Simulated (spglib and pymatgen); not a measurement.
```
CELL_PARAMETERS angstrom
     -1.92481     1.92481     6.66397
      1.92481    -1.92481     6.66397
      1.92481     1.92481    -6.66397
ATOMIC_POSITIONS crystal
  Tb 0.33444 0.33444 0.00000
  Tb 0.66556 0.66556 0.00000
  Sb 0.00000 0.00000 0.00000
  O  0.75000 0.25000 0.50000
  O  0.25000 0.75000 0.50000
```

### Question
Give the reciprocal lattice vectors (with 2π) and the volume of the Brillouin zone.

### Answer
rows in 1/Å:
```
0.0000  1.6322  0.4714
1.6322  0.0000  0.4714
1.6322  1.6322  0.0000
```

Zone volume 2.512 Å⁻³.

### Question
How many irreducible k-points remain of a Γ-centred 16×16×16 mesh, with time reversal?

### Answer
349 of 4096.

The structure is the DFT-relaxed one (GGA, GGA+U or r2SCAN) of Materials Project entry mp-755713. Analysis: spglib and pymatgen, 0.01 Å.
